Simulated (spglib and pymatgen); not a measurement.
Space group I4/mmm (No. 139); a = 4.3728 Å, b = 4.3728 Å, c = 16.3669 Å, α = 90.00°, β = 90.00°, γ = 90.00°

| atom | site | symmetry | x | y | z |
|---|---|---|---|---|---|
| La | 4e | 4mm | 0.0000 | 0.0000 | 0.3228 |
| Sc | 4c | mmm. | 0.0000 | 0.5000 | 0.0000 |
| Ge | 4e | 4mm | 0.0000 | 0.0000 | 0.1185 |

**Question.** Compute the powder pattern for Fe Kα radiation (λ = 1.93735 Å).

**Answer.** Simulated powder pattern, Fe Kα, λ = 1.93735 Å (kinematic, ideal powder, no thermal factors, no anomalous dispersion; the 30 strongest lines at most, above 1 %, up to 2θ = 90°):

| 2θ (°) | I/Imax (%) | hkl |
|---|---|---|
| 13.60 | 11 | (002) |
| 27.39 | 12 | (004) |
| 32.99 | 55 | (103) |
| 36.51 | 79 | (110) |
| 39.13 | 72 | (112) |
| 41.60 | 24 | (006) |
| 43.39 | 100 | (105) |
| 46.24 | 73 | (114) |
| 52.60 | 69 | (200) |
| 54.59 | 1.9 | (202) |
| 56.04 | 1.4 | (107) |
| 56.53 | 6.6 | (116) |
| 60.31 | 6.2 | (204) |
| 63.50 | 18 | (213) |
| 69.19 | 7.4 | (118) |
| 69.19 | 21 | (206) |
| 70.46 | 30 | (109) |
| 70.48 | 50 | (215) |
| 72.58 | 1.8 | (0 0 10) |
| 77.59 | 23 | (220) |
| 80.44 | 1.1 | (217) |
| 84.10 | 2.7 | (224) |
| 86.90 | 13 | (1 0 11) |
| 86.92 | 4.1 | (303) |
| 88.94 | 15 | (310) |

Coordinates from mp-1077837 of the Materials Project (computed, not measured). By spglib and pymatgen, symprec 0.01 Å.
